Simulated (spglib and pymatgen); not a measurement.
**HAuO$_{2}$ in P-1**

Space group P-1 (No. 2); a = 4.076 Å, b = 4.660 Å, c = 5.405 Å, α = 92.28°, β = 90.18°, γ = 114.89°

```json
[
 {"atom": "H", "site": "2i", "symmetry": "1", "x": "0.0721", "y": "0.0137", "z": "0.7506"},
 {"atom": "Au", "site": "1c", "symmetry": "-1", "x": "0.0000", "y": "0.5000", "z": "0.0000"},
 {"atom": "Au", "site": "1h", "symmetry": "-1", "x": "0.5000", "y": "0.5000", "z": "0.5000"},
 {"atom": "O", "site": "2i", "symmetry": "1", "x": "0.2407", "y": "0.2788", "z": "0.7978"},
 {"atom": "O", "site": "2i", "symmetry": "1", "x": "0.0464", "y": "0.2778", "z": "0.2973"}
]
```

### Question
What layers does a cut along (001) meet, and what is the surface unit cell?

### Answer
Surface mesh 4.076 Å × 4.660 Å, angle 114.9°, area 17.23 Å². The stacking repeats (up to a lateral shift) every 5.400 Å. Layers (atoms within 0.1 Å grouped), per mesh:

```csv
layer,height (Å),atoms,gap to next (Å)
1,0.00,Au,1.09
2,1.09,O,0.26
3,1.35,H,0.25
4,1.61,O,1.09
5,2.70,Au,1.09
6,3.79,O,0.25
7,4.05,H,0.26
8,4.31,O,1.09
```

Coordinates from mp-996998 of the Materials Project (computed, not measured). Worked out with spglib and pymatgen to 0.01 Å.
